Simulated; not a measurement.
## ZrS$_{2}$: a form to analyse

```
ZrS2
1.0
    1.84283     1.06396     6.95544
   -1.84283     1.06396     6.95544
    0.00000    -2.12792     6.95544
Zr S
1 2
Direct
  0.00000   0.00000   0.00000
  0.26394   0.26394   0.26394
  0.73606   0.73606   0.73606
```

**Question.** Give the reciprocal lattice vectors (with 2π) and the volume of the Brillouin zone.

**Answer.** rows in 1/Å:
```
 1.7048   0.9842   0.3011
-1.7048   0.9842   0.3011
 0.0000  -1.9685   0.3011
```

Zone volume 3.031 Å⁻³.

**Question.** How many irreducible k-points remain of a Γ-centred 7×7×7 mesh, with time reversal?

**Answer.** 44 of 343.

Relaxed structure: PBE, not spin-polarised, no dispersion term. These elements were put into this structure type; it need not be a real phase. Analysis: spglib and pymatgen, 0.01 Å.
